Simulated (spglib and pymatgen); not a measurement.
Space group P2₁/c (No. 14); a = 5.5749 Å, b = 9.8485 Å, c = 8.9231 Å, α = 90.00°, β = 125.40°, γ = 90.00°

```
atom  site  symmetry       x       y       z
----  ----  --------  ------  ------  ------
Na      4e         1  0.6985  0.3571  0.2081
Na      2c        -1  0.0000  0.0000  0.5000
Er      2b        -1  0.5000  0.5000  0.5000
V       4e         1  0.2059  0.1823  0.2230
O       4e         1  0.8600  0.1309  0.0318
O       4e         1  0.2681  0.0983  0.4082
O       4e         1  0.4851  0.1364  0.1960
O       4e         1  0.1986  0.3589  0.2594
```

### Question
List all atoms of the conventional cell.

### Answer
28 atoms, in fractional coordinates:

```
atom       x       y       z
----  ------  ------  ------
Na    0.3015  0.6429  0.7919
Na    0.3015  0.8571  0.2919
Na    0.6985  0.1429  0.7081
Na    0.6985  0.3571  0.2081
Na    0.0000  0.0000  0.5000
Na    0.0000  0.5000  0.0000
Er    0.5000  0.0000  0.0000
Er    0.5000  0.5000  0.5000
V     0.2059  0.1823  0.2230
V     0.2059  0.3177  0.7230
V     0.7941  0.6823  0.2770
V     0.7941  0.8177  0.7770
O     0.1400  0.6309  0.4682
O     0.1400  0.8691  0.9682
O     0.8600  0.1309  0.0318
O     0.8600  0.3691  0.5318
O     0.2681  0.0983  0.4082
O     0.2681  0.4017  0.9082
O     0.7319  0.5983  0.0918
O     0.7319  0.9017  0.5918
O     0.4851  0.1364  0.1960
O     0.4851  0.3636  0.6960
O     0.5149  0.6364  0.3040
O     0.5149  0.8636  0.8040
O     0.1986  0.1411  0.7594
O     0.1986  0.3589  0.2594
O     0.8014  0.6411  0.7406
O     0.8014  0.8589  0.2406
```

Coordinates from mp-555537 of the Materials Project (computed, not measured). By spglib and pymatgen, symprec 0.01 Å.
